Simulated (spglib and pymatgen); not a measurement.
```cif
data_InTi
_chemical_formula_sum 'Ti1 In1'
_space_group_name_H-M_alt 'P4/mmm'
_space_group_IT_number 123
_space_group_name_Hall '-P 4 2'
_cell_length_a 2.98260
_cell_length_b 2.98260
_cell_length_c 4.26661
_cell_angle_alpha 90.000
_cell_angle_beta 90.000
_cell_angle_gamma 90.000
loop_
_atom_site_label
_atom_site_type_symbol
_atom_site_symmetry_multiplicity
_atom_site_Wyckoff_symbol
_atom_site_fract_x
_atom_site_fract_y
_atom_site_fract_z
_atom_site_occupancy
Ti1 Ti 1 d 0.50000 0.50000 0.50000 1
In1 In 1 a 0.00000 0.00000 0.00000 1
```

Q: Describe the stacking of atomic layers parallel to (101) and the surface mesh of an ideal cut.

A: Surface mesh 2.983 Å × 5.206 Å, angle 90.0°, area 15.53 Å². The stacking repeats (up to a lateral shift) every 2.445 Å. Layers (atoms within 0.1 Å grouped), per mesh:

| layer | height (Å) | atoms | gap to next (Å) |
|---|---|---|---|
| 1 | 0.00 | Ti In | 2.44 |

The structure is the DFT-relaxed one (GGA, GGA+U or r2SCAN) of Materials Project entry mp-1216825. Analysis: spglib and pymatgen, 0.01 Å.
